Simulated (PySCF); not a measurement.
Gas-phase reaction: 2 HBNH + 4 H → B2H6 + N2H2

Energies from PySCF, thermal terms from the rigid-rotor harmonic-oscillator model, ideal gas at 1 bar. † marks an energy on the PBE0/def2-TZVP geometry and frequencies; other levels use their own. MP2 freezes the core. Open shells (unrestricted): H (multiplicity 2); the rest are closed-shell singlets. B3LYP is the form with VWN-RPA correlation. HBNH: computed as isolated molecules; such fragments, hydroxides, amides, oligomers or adducts are transient or little studied in the gas. MP2 isn't extrapolated to the basis-set limit; its ΔH°(298 K) is -609.9 kJ in def2-SVP and -660.7 kJ in def2-TZVPP. The harmonic model lacks anharmonicity and excited electronic states, which grow with temperature; levels with a mode under 35 cm⁻¹ are left out.

| level | ΔE electronic, kJ | ΔH°(298 K), kJ | ΔS°(298 K), J/K | ΔG°(1200 K), kJ |
|---|---|---|---|---|
| B3LYP/def2-TZVP† | -804 | -721 | -428 | -157 |
| BLYP/def2-TZVP† | -779 | -695 | -428 | -132 |
| MP2/def2-SVP† | -694 | -610 | -428 | -46 |
| MP2/def2-TZVPP† | -744 | -661 | -428 | -97 |
| PBE/def2-SVP | -788 | -710 | -425 | -154 |
| PBE/def2-TZVP† | -802 | -719 | -428 | -155 |
| PBE0/def2-SVP† | -799 | -715 | -428 | -152 |
| r2SCAN/def2-TZVP† | -814 | -730 | -428 | -166 |
ΔH° is lowest at r2SCAN/def2-TZVP† and highest at MP2/def2-SVP†. No reference value is set beside these.
